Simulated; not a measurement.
C$_{2}$H$_{2}$, singlet, geometry from GFN2-xTB, atoms displaced at random by about 0.05 Å a coordinate. Base run: the program with PBE/6-31G**.

Here is a job for the program.
Input for the program:
```yaml
crystal:
  periodic: [false, false, false]
  atoms:
    - {symbol: C, position_ang: [-0.50850117, 0.00218302, 0.21935466]}
    - {symbol: C, position_ang: [0.75941193, -0.02694799, -0.25510202]}
    - {symbol: H, position_ang: [-0.65842674, 0.77691994, 0.89367852]}
    - {symbol: H, position_ang: [-1.21772624, -0.59659384, -0.09443165]}
basis:
  gaussian:
    orbitals: 6-31G__.json
hamiltonian:
  xc: pbe
relax: {}
```
The basis file holds 6-31G** in the JSON format of the Basis Set Exchange.

The base run was repeated with changes; each row names its change, and settings that it needs were set with it.

```
change                          ΔE vs base (kJ/mol)  optimiser steps
------------------------------  -------------------  ---------------
base                                           0.00                7
relax = max_displacement: 0.5                  0.00                7
relax = f_tol: 0.0005                          0.00                8
relax = f_tol: 0.002                           0.00                8
relax = f_tol: 0.05                            0.00                7
relax = max_displacement: 0.02                 0.00                8
relax = escape_saddle: false                   0.00                7
```
